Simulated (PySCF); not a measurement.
Gas-phase reaction: 2 InHCl2 + 3 InF + 3 H2 → InF3 + 4 InH2Cl

Energies from PySCF, thermal terms from the rigid-rotor harmonic-oscillator model, ideal gas at 1 bar. † marks an energy on the PBE0/def2-TZVP geometry and frequencies. MP2 freezes the core. All species are closed-shell singlets. In: scalar-relativistic def2 core potential, no spin-orbit coupling. InHCl2, InH2Cl: computed as isolated molecules; such fragments, hydroxides, amides, oligomers or adducts are transient or little studied in the gas. MP2 isn't extrapolated to the basis-set limit; its ΔH°(298 K) is 207.7 kJ in def2-SVP and 294.2 kJ in def2-TZVPP. The harmonic model lacks anharmonicity and excited electronic states, which grow with temperature; levels with a mode under 35 cm⁻¹ are left out. Soft modes under 120 cm⁻¹ make the harmonic entropy rough for InHCl2.

```
level               ΔE electronic, kJ  ΔH°(298 K), kJ  ΔS°(298 K), J/K  ΔG°(1400 K), kJ
------------------  -----------------  --------------  ---------------  ---------------
MP2/def2-SVP†                     208             208             -312              650
PBE0/def2-QZVP†                   251             250             -312              693
PBE0/def2-SVP†                    237             237             -312              679
LDA/def2-TZVP†                    201             201             -312              643
ωB97M-V/def2-TZVP†                240             239             -312              682
```
ΔH° is lowest at LDA/def2-TZVP† and highest at PBE0/def2-QZVP†. No reference value is set beside these.
